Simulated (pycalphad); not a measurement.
All values are pycalphad results on the COST 507 light-alloy database (1999) (1 atm), not direct measurements. These are 1990s assessments: newer ones move some temperatures and phases.

Molar enthalpy of Zn-90.7Sn (at.%) in equilibrium (SER reference):

| T (°C) | H (kJ/mol) | phases |
|---|---|---|
| 627 | 24.98 | liquid |
| 597 | 24.14 | liquid |
| 567 | 23.30 | liquid |
| 537 | 22.46 | liquid |
| 507 | 21.62 | liquid |
| 477 | 20.78 | liquid |
| 447 | 19.94 | liquid |
| 417 | 19.10 | liquid |
| 387 | 18.26 | liquid |
| 357 | 17.42 | liquid |
| 327 | 16.58 | liquid |
| 297 | 15.73 | liquid |
| 267 | 14.89 | liquid |
| 237 | 14.03 | liquid |
| 227 | 13.74 | liquid |
| 217 | 13.45 | liquid |
| 207 | 12.81 | liquid + bct (Sn) |
| 197 | 4.92 | bct (Sn) + hcp (Zn) |
| 187 | 4.62 | bct (Sn) + hcp (Zn) |
| 177 | 4.32 | bct (Sn) + hcp (Zn) |
| 147 | 3.43 | bct (Sn) + hcp (Zn) |
| 117 | 2.56 | bct (Sn) + hcp (Zn) |
| 87 | 1.71 | bct (Sn) + hcp (Zn) |
| 57 | 0.88 | bct (Sn) + hcp (Zn) |
| 27 | 0.06 | bct (Sn) + hcp (Zn) |

Cooling from 217 °C to 197 °C, across the freezing range, releases 8.5 kJ/mol, or 75.1 J/g. The slope is 29 J/(mol K) in the liquid and 30 J/(mol K) just below the solidus, where it includes any heat of precipitation. Liquidus 208 °C, solidus 199 °C. Changes were sought between steps of 10 K, so a narrower field can be missed.
